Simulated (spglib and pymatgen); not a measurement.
Space group Pnma (No. 62); a = 13.810 Å, b = 7.522 Å, c = 7.524 Å, α = 90.00°, β = 90.00°, γ = 90.00°

```csv
atom,site,symmetry,x,y,z
Na,4c,.m.,0.1542,0.2500,0.4522
Al,4c,.m.,0.3994,0.2500,0.2005
Br,4c,.m.,0.0535,0.7500,0.4061
Br,8d,1,0.3019,0.0058,0.2609
Br,4c,.m.,0.0355,0.2500,0.1255
```

List all atoms of the conventional cell.

24 atoms, in fractional coordinates:

```tsv
atom	x	y	z
Na	0.1542	0.2500	0.4522
Na	0.3458	0.7500	0.9522
Na	0.6542	0.2500	0.0478
Na	0.8458	0.7500	0.5478
Al	0.1006	0.7500	0.7005
Al	0.3994	0.2500	0.2005
Al	0.6006	0.7500	0.7995
Al	0.8994	0.2500	0.2995
Br	0.0535	0.7500	0.4061
Br	0.4465	0.2500	0.9061
Br	0.5535	0.7500	0.0939
Br	0.9465	0.2500	0.5939
Br	0.1981	0.5058	0.7609
Br	0.1981	0.9942	0.7609
Br	0.3019	0.0058	0.2609
Br	0.3019	0.4942	0.2609
Br	0.6981	0.5058	0.7391
Br	0.6981	0.9942	0.7391
Br	0.8019	0.0058	0.2391
Br	0.8019	0.4942	0.2391
Br	0.0355	0.2500	0.1255
Br	0.4645	0.7500	0.6255
Br	0.5355	0.2500	0.3745
Br	0.9645	0.7500	0.8745
```

Structure: Materials Project mp-1210155, relaxed with DFT. (spglib and pymatgen; tolerance 0.01 Å.)
